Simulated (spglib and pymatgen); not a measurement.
Total pair distribution g(r) of the ideal crystal, all pairs weighted alike, broadened by a Gaussian of σ = 0.08 Å:

```
r (Å) | g(r)
      1.5 |  0.00
      1.6 | # 0.04
      1.7 | ####### 0.52
      1.8 | ########################## 1.87
      1.9 | ############################ 2.04
      2.0 | ########### 0.82
      2.1 | ######### 0.67
      2.2 | ##### 0.39
      2.3 | # 0.05
      2.4 | # 0.05
      2.5 | ###### 0.44
      2.6 | ############ 0.88
      2.7 | ######### 0.63
      2.8 | ######## 0.61
      2.9 | ############ 0.89
      3.0 | ################## 1.32
      3.1 | ############################## 2.17
      3.2 | ############################# 2.14
      3.3 | ################# 1.27
      3.4 | ################ 1.15
      3.5 | ################## 1.27
      3.6 | ################ 1.17
      3.7 | ############## 0.99
      3.8 | ############# 0.97
      3.9 | ########### 0.81
      4.0 | ########## 0.70
      4.1 | ########### 0.77
      4.2 | ############### 1.12
      4.3 | ################## 1.28
      4.4 | ############## 1.01
      4.5 | ########### 0.81
      4.6 | ############# 0.94
      4.7 | ############### 1.09
      4.8 | ############## 1.03
      4.9 | ############ 0.84
      5.0 | ######## 0.60
      5.1 | ######## 0.61
      5.2 | ########## 0.75
      5.3 | ############## 1.03
      5.4 | ################# 1.20
      5.5 | ################# 1.25
      5.6 | ################# 1.26
      5.7 | ############### 1.12
      5.8 | ################ 1.13
      5.9 | ################# 1.24
      6.0 | ############## 1.01
```

Which structure gives this pair distribution?
A) CsPbBr3, I4/mcm (No. 140), a = b = 8.1981 Å, c = 12.0858 Å, α = β = γ = 90.00°
B) CsGeBr3, Cm (No. 8), a = 8.1574 Å, b = 8.2152 Å, c = 5.7281 Å, α = γ = 90.00°, β = 92.56°
C) Cs4Co3F10, Cmce (No. 64), a = 6.1913 Å, b = 14.4301 Å, c = 13.8030 Å, α = β = γ = 90.00°
D) CsBr2F7, P2₁/c (No. 14), a = 7.6365 Å, b = 8.0473 Å, c = 14.1907 Å, α = γ = 90.00°, β = 122.35°

D, CsBr2F7, P2₁/c (No. 14), a = 7.6365 Å, b = 8.0473 Å, c = 14.1907 Å, α = γ = 90.00°, β = 122.35°

Other candidates: CsPbBr3, DFT-relaxed, Materials Project mp-1014168; Cs4Co3F10, DFT-relaxed, Materials Project mp-1196471; CsGeBr3, DFT-relaxed, Materials Project mp-642739.

Coordinates from mp-1198032 of the Materials Project (computed, not measured). Worked out with spglib and pymatgen to 0.01 Å.
